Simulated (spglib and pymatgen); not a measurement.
CuI: tetragonal, a = 4.0902 Å, b = 4.0902 Å, c = 6.5515 Å, α = 90.00°, β = 90.00°, γ = 90.00°.

Problem. Compute d for (0 2 -1) and (-1 3 0) and their interplanar angle.

Solution. d(0 2 -1) = 1.952 Å, d(-1 3 0) = 1.293 Å, angle between normals 25.1°; both lie in the zone [312].

Problem. Give the spacings of the planes (322) and (323) and the angle between them.

Solution. d(322) = 1.072 Å, d(323) = 1.007 Å, angle between normals 8.3°; both lie in the zone [2 -3 0].

Problem. Compute d for (-2 0 3) and (231) and their interplanar angle.

Solution. d(-2 0 3) = 1.493 Å, d(231) = 1.118 Å, angle between normals 106.4°; both lie in the zone [-9 8 -6].

Coordinates from mp-22863 of the Materials Project (computed, not measured). (spglib and pymatgen; tolerance 0.01 Å.)
